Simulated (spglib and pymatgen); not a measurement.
Space group P2₁/c (No. 14); a = 6.020 Å, b = 12.855 Å, c = 5.881 Å, α = γ = 90.00°, β = 111.19°

| atom | site | symmetry | x | y | z |
|---|---|---|---|---|---|
| Ca | 4e | 1 | 0.4356 | 0.3779 | 0.2805 |
| Cu | 2a | -1 | 0.0000 | 0.0000 | 0.0000 |
| H | 4e | 1 | 0.2977 | 0.1425 | 0.2019 |
| H | 4e | 1 | 0.0895 | 0.2062 | 0.0093 |
| As | 4e | 1 | 0.2281 | 0.6223 | 0.0468 |
| O | 4e | 1 | 0.7612 | 0.4619 | 0.1834 |
| O | 4e | 1 | 0.6909 | 0.0532 | 0.1859 |
| O | 4e | 1 | 0.0452 | 0.3216 | 0.0176 |
| O | 4e | 1 | 0.5447 | 0.2068 | 0.4432 |
| O | 4e | 1 | 0.1779 | 0.1355 | 0.0333 |

Problem. Expand the sites to the full conventional cell.

Solution. 38 atoms, in fractional coordinates:

```csv
atom,x,y,z
Ca,0.4356,0.1221,0.7805
Ca,0.4356,0.3779,0.2805
Ca,0.5644,0.6221,0.7195
Ca,0.5644,0.8779,0.2195
Cu,0.0000,0.0000,0.0000
Cu,0.0000,0.5000,0.5000
H,0.2977,0.1425,0.2019
H,0.2977,0.3575,0.7019
H,0.7023,0.6425,0.2981
H,0.7023,0.8575,0.7981
H,0.0895,0.2062,0.0093
H,0.0895,0.2938,0.5093
H,0.9105,0.7062,0.4907
H,0.9105,0.7938,0.9907
As,0.2281,0.6223,0.0468
As,0.2281,0.8777,0.5468
As,0.7719,0.1223,0.4532
As,0.7719,0.3777,0.9532
O,0.2388,0.5381,0.8166
O,0.2388,0.9619,0.3166
O,0.7612,0.0381,0.6834
O,0.7612,0.4619,0.1834
O,0.3091,0.5532,0.3141
O,0.3091,0.9468,0.8141
O,0.6909,0.0532,0.1859
O,0.6909,0.4468,0.6859
O,0.0452,0.1784,0.5176
O,0.0452,0.3216,0.0176
O,0.9548,0.6784,0.9824
O,0.9548,0.8216,0.4824
O,0.4553,0.7068,0.0568
O,0.4553,0.7932,0.5568
O,0.5447,0.2068,0.4432
O,0.5447,0.2932,0.9432
O,0.1779,0.1355,0.0333
O,0.1779,0.3645,0.5333
O,0.8221,0.6355,0.4667
O,0.8221,0.8645,0.9667
```

The structure is the DFT-relaxed one (GGA, GGA+U or r2SCAN) of Materials Project entry mp-1202137. Analysis: spglib and pymatgen, 0.01 Å.
